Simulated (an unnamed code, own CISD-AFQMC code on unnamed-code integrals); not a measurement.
CH4B, SMILES `[BH-]C` (singlet; the order of the spin states depends on the level) (charge -1, multiplicity 1). This singlet lies 0.25 eV below the relaxed triplet at the level frozen-core CCSD(T)/aug-cc-pVTZ // PBE0-D3(BJ)/def2-TZVPD (unnamed code); other levels give the other order.

Z-matrix (Å, degrees):
```
C
H 1 1.0930
H 1 1.1085 2 107.78
H 1 1.1085 2 107.72 3 113.52
B 1 1.5975 2 117.11 4 122.94
H 5 1.2397 1 105.15 2 179.73
```
Charge -1, spin multiplicity 1.

Frozen-core energies in aug-cc-pVDZ from the unnamed code at a geometry from PBE0-D3(BJ)/def2-TZVPD; the HF reference has <S^2> = 0.00 (restricted, and unstable towards unrestricted orbitals) and the T1 diagnostic is 0.018.

| level | energy (Ha) |
|---|---|
| HF | -64.76309 |
| MP2 | -65.01945 |
| CCSD | -65.05605 |
| CCSD(T) | -65.06648 |

Task: Estimate the energies of CCSDT, phaseless AFQMC, CISD trial (own CISD-AFQMC code on the unnamed code integrals; ±0.25 mHa) and CCSDT(Q), and give each level's difference from CCSDT(Q).

Result: 
| level | energy (Ha) | difference from CCSDT(Q) (mHa) |
|---|---|---|
| MP2 | -65.01945 | 48.76 |
| CCSD | -65.05605 | 12.15 |
| CCSD(T) | -65.06648 | 1.73 |
| CCSDT | -65.06760 | 0.61 |
| phaseless AFQMC, CISD trial (own CISD-AFQMC code on the unnamed code integrals; ±0.25 mHa) | -65.06743 | 0.77 |
| CCSDT(Q) | -65.06820 | 0.00 |
